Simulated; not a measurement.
# What each level gives and costs: HgBr2 (P1, 9 atoms in the cell)

Cell: a = 7.1838 Å, b = 7.1838 Å, c = 6.8270 Å, α = 90.00°, β = 90.00°, γ = 120.00°.

Program: an electronic-structure code, default PAW files made with PBE; each row names its functional.

Base settings: basis.ecutwfc = 30.9 Ry; kpoints.mp_grid.grid = 2 2 2; hamiltonian.xc = hse06; hamiltonian.pseudopotentials = {kind: paw} (the program's default PAW files); scf.occupations.method = fixed.

Differences are taken from HSE06, a reference of convenience: it is no measurement, and no ranking of the functionals follows.

Core times come from one kind of shared machine and are given to one figure; runs under 30 s give none.

The starting cell comes from a database of computed structures (which also holds hypothetical and non-ambient phases and stackings), without a prior relaxation at this level. Its atoms were displaced at random from the sites of space group no. 143. Spin-orbit coupling is off. The program's pressure includes its estimate of the finite-basis (Pulay) stress.

```tsv
level	gap on the mesh less reference (eV)	pressure less reference (GPa)	largest difference in the force on any atom (eV/Å)	core time / reference (rough)
PBEsol	-1.089	-0.83	0.079	–
PBE0	0.698	-0.06	0.011	1
HSE06	0.000	0.00	0.000	1
```

PBEsol ran in under 30 s, against roughly 100 s for HSE06.

Keys are those of the program.
